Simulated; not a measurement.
Trial structure: [Al(Me)2F]+ (intended: bonds 2 Al–C, 1 Al–F, 6 C–H), torsions set: C2-Al1-C6-H7 = 60 deg, C6-Al1-C2-H3 = 0 deg.

```xyz
10

Al    -0.4139     0.3021    -0.3748
C      1.4152     0.0631    -1.1121
H      2.0785    -0.4611    -0.4206
H      1.9004     1.0161    -1.3388
H      1.3896    -0.5101    -2.0446
C     -1.1163    -0.2816     1.3889
H     -0.5670     0.1701     2.2202
H     -1.0239    -1.3650     1.5143
H     -2.1676    -0.0207     1.5261
F     -1.4948     1.0871    -1.3587
```
Charge +1, spin multiplicity 2.

Level of theory: PBE0/def2-TZVP, unrestricted.

After 18 energy evaluations the energy has fallen by 53.4 kJ/mol and the intended bonds are there. The end point (Cs): minimum. The set torsions now read 61, 0°.

Final geometry:
Distances (Å): Al1–C2 2.087, Al1–C6 1.978, Al1–F10 1.614, C2–H3 1.085, C2–H4 1.094, C2–H5 1.094, C6–H7 1.090, C6–H8 1.090, C6–H9 1.097; angles (°): C2–Al1–C6 108.8, C2–Al1–F10 116.8, C6–Al1–F10 134.4, Al1–C2–H3 110.9, Al1–C2–H4 96.6, Al1–C2–H5 96.5, H3–C2–H4 116.3, H3–C2–H5 116.3, H4–C2–H5 115.9, Al1–C6–H7 108.8, Al1–C6–H8 108.8, Al1–C6–H9 100.5, H7–C6–H8 112.3, H7–C6–H9 112.9, H8–C6–H9 112.9.

At the end point <S²> = 0.76. Bonds are judged by distance (1.2 times the sum of covalent radii, 1.32 for bridging hydrogen, 1.5 where pieces are held stiffly; atoms across a flat four-ring of two O, N, S or halogen bridges, and doubly bridged s-block atoms, are not joined).
